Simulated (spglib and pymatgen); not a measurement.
## MnZnCdTe₃: one structure

This cell was written in a non-standard basis with a shifted origin.

```
MnZnCdTe3
1.0
   -6.06478    -2.17061    18.02957
    3.15790     5.56918   -18.59823
   -0.23721    -6.32367    -0.84111
Cd Mn Te Zn
2 2 6 2
Direct
  0.90637   0.57883   0.05665
  0.40637   0.57883   0.55665
  0.07807   0.57883   0.55665
  0.57807   0.57883   0.05665
  0.31604   0.07883   0.55665
  0.49743   0.07883   0.05665
  0.65977   0.07883   0.55665
  0.15977   0.07883   0.05665
  0.99743   0.07883   0.55665
  0.81604   0.07883   0.05665
  0.73852   0.57883   0.55665
  0.23852   0.57883   0.05665
```

Task: Determine the space group and list the independent atoms.

Result: Orthorhombic, point group mm2, Pearson symbol oI12; the primitive cell holds 6 atoms. Sites, in one of the equivalent choices of origin:

Space group Imm2 (No. 44); a = 4.508 Å, b = 4.520 Å, c = 19.146 Å, α = 90.00°, β = 90.00°, γ = 90.00°

| atom | site | symmetry | x | y | z |
|---|---|---|---|---|---|
| Mn | 2a | mm2 | 0.0000 | 0.0000 | 0.3296 |
| Zn | 2a | mm2 | 0.0000 | 0.0000 | 0.6692 |
| Cd | 2a | mm2 | 0.0000 | 0.0000 | 0.0013 |
| Te | 2b | mm2 | 0.5000 | 0.0000 | 0.2479 |
| Te | 2b | mm2 | 0.0000 | 0.5000 | 0.4103 |
| Te | 2b | mm2 | 0.0000 | 0.5000 | 0.0917 |

The structure is the DFT-relaxed one (GGA, GGA+U or r2SCAN) of Materials Project entry mp-1221520. Worked out with spglib and pymatgen to 0.01 Å.
